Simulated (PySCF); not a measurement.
Gas-phase reaction: 2 WO2F2 + 2 N2O ⇌ W2O6 + 4 F + 2 N2

Computed with PySCF (xtb for GFN2) and rigid-rotor harmonic-oscillator thermochemistry at 1 bar. † marks an energy on the PBE0/def2-TZVP geometry and frequencies; other levels use their own. Open shells (unrestricted): F (multiplicity 2); the rest are closed-shell singlets. GFN2 has no spin-polarisation term. Spin-orbit splitting is ignored; it lowers the true energy and changes the entropy of F. W: scalar-relativistic def2 core potential, no spin-orbit coupling. WO2F2, W2O6: computed as isolated molecules; such fragments, hydroxides, amides, oligomers or adducts are transient or little studied in the gas. Warning, point group unlike the PBE0 one: WO2F2 (GFN2-xTB).

GFN2-xTB gives ΔH°(298 K) = 1757 kJ.

Q: What do ωB97X-V/def2-TZVP†, ωB97M-V/def2-TZVP†, PBE0/def2-QZVP† give?

A: ωB97X-V/def2-TZVP†: 1007 kJ; ωB97M-V/def2-TZVP†: 982 kJ; PBE0/def2-QZVP†: 1058 kJ. For scale, ΔH°(298 K) is 1757 kJ at this level, 982 kJ at ωB97M-V/def2-TZVP†, and runs from 328 to 1757 kJ over the 17 levels computed († marks an energy on the PBE0/def2-TZVP geometry).
